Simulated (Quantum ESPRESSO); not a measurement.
Electric field gradients in Cs₂RbScF₆

```
Cs2RbScF6
1.0
    0.00000     4.75953     4.75953
    4.75953     0.00000     4.75953
    4.75953     4.75953     0.00000
Cs Rb Sc F
2 1 1 6
Cartesian
  7.13929   7.13929   7.13929
  2.37976   2.37976   2.37976
  4.75953   4.75953   4.75953
  0.00000   0.00000   0.00000
  2.04488   4.75953   4.75953
  7.47417   4.75953   4.75953
  4.75953   2.04488   4.75953
  4.75953   7.47417   4.75952
  4.75953   4.75953   2.04488
  4.75953   4.75953   7.47417
```
The geometry is a computed Materials Project entry, not a measured one. It is Cs2RbScF6 in Fm-3m; whether this form has been observed was not checked. Stability against distortions was not tested. The run has no spin polarisation.

Convention: |Vzz| is the largest principal value, η_Q = (Vxx − Vyy)/Vzz, |C_Q| = |eQVzz/h|. Cores are frozen. Against all-electron runs on small test molecules, this scheme's |Vzz| missed by −6 to +4 % (−29 % in KF) on F.

Quadrupole moments taken as inputs (sizes, barn, from the tables of PySCF and pymatgen): ¹³³Cs 0.00343, ⁸⁵Rb 0.276, ⁴⁵Sc 0.22.

### Question
What do the calculations give at each independent site (field gradients by PBE PAW (JTH datasets; density from pw.x of a modified build of Quantum ESPRESSO, gradients reconstructed from it by a script), 22.5 Ha, k-mesh 4×4×4 through Γ)?

### Answer
| site | site symmetry | Vzz (a.u.) | η_Q | ∣C_Q∣ (MHz) |
|---|---|---|---|---|
| Cs (atoms 1, 2) | -43m | 0 | – | 0 (¹³³Cs) |
| Rb (atom 3) | m-3m | 0 | – | 0 (⁸⁵Rb) |
| Sc (atom 4) | m-3m | 0 | – | 0 (⁴⁵Sc) |
| F (atoms 5, 6, 7, 8, 9, 10) | 4mm | 0.195 | 0.00 | – |
